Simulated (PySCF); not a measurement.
Gas-phase reaction: SiH4 + C3H4 (allene) + H2CSiH2 ⇌ 2 (CH3)2Si

Energies from PySCF (xtb for GFN2), thermal terms from the rigid-rotor harmonic-oscillator model, ideal gas at 1 bar. † marks an energy on the PBE0/def2-TZVP geometry and frequencies; other levels use their own. MP2 and CCSD(T) freeze the core. 6-31G* has spherical d functions here. All species are closed-shell singlets. No R ln 2 is added for the mirror-image form of (CH3)2Si. H2CSiH2, (CH3)2Si: computed as isolated molecules; such fragments, hydroxides, amides, oligomers or adducts are transient or little studied in the gas. MP2 isn't extrapolated to the basis-set limit; its ΔH°(298 K) is -110.2 kJ in def2-SVP and -121.3 kJ in def2-TZVPP. CCSD(T) isn't extrapolated to the basis-set limit; its ΔH°(298 K) is -102.3 kJ in def2-SVP and -118.7 kJ in def2-TZVPP. The harmonic model lacks anharmonicity and excited electronic states, which grow with temperature; levels with a mode under 35 cm⁻¹ are left out. Internal rotation in (CH3)2Si is treated as a harmonic vibration of one conformer, which makes the entropy rough.

```json
[
 {"level": "CCSD(T)/def2-SVP†", "ΔE electronic, kJ": "-142", "ΔH°(298 K), kJ": "-102", "ΔS°(298 K), J/K": "-98", "ΔG°(1200 K), kJ": "11"},
 {"level": "GFN2-xTB", "ΔE electronic, kJ": "-40", "ΔH°(298 K), kJ": "15", "ΔS°(298 K), J/K": "-90", "ΔG°(1200 K), kJ": "130"},
 {"level": "HF/6-31G*", "ΔE electronic, kJ": "-167", "ΔH°(298 K), kJ": "-125", "ΔS°(298 K), J/K": "-84", "ΔG°(1200 K), kJ": "-28"},
 {"level": "MP2/def2-SVP†", "ΔE electronic, kJ": "-150", "ΔH°(298 K), kJ": "-110", "ΔS°(298 K), J/K": "-98", "ΔG°(1200 K), kJ": "4"},
 {"level": "MP2/def2-TZVPP†", "ΔE electronic, kJ": "-161", "ΔH°(298 K), kJ": "-121", "ΔS°(298 K), J/K": "-98", "ΔG°(1200 K), kJ": "-8"},
 {"level": "PBE0/def2-QZVP†", "ΔE electronic, kJ": "-173", "ΔH°(298 K), kJ": "-133", "ΔS°(298 K), J/K": "-98", "ΔG°(1200 K), kJ": "-19"},
 {"level": "PBE0/def2-TZVP", "ΔE electronic, kJ": "-169", "ΔH°(298 K), kJ": "-129", "ΔS°(298 K), J/K": "-98", "ΔG°(1200 K), kJ": "-16"},
 {"level": "LDA/def2-TZVP†", "ΔE electronic, kJ": "-188", "ΔH°(298 K), kJ": "-148", "ΔS°(298 K), J/K": "-98", "ΔG°(1200 K), kJ": "-34"},
 {"level": "ωB97M-V/def2-TZVP†", "ΔE electronic, kJ": "-177", "ΔH°(298 K), kJ": "-137", "ΔS°(298 K), J/K": "-98", "ΔG°(1200 K), kJ": "-23"},
 {"level": "ωB97X-V/def2-TZVP†", "ΔE electronic, kJ": "-166", "ΔH°(298 K), kJ": "-126", "ΔS°(298 K), J/K": "-98", "ΔG°(1200 K), kJ": "-12"}
]
```
ΔH° is lowest at LDA/def2-TZVP† and highest at GFN2-xTB. No reference value is set beside these.
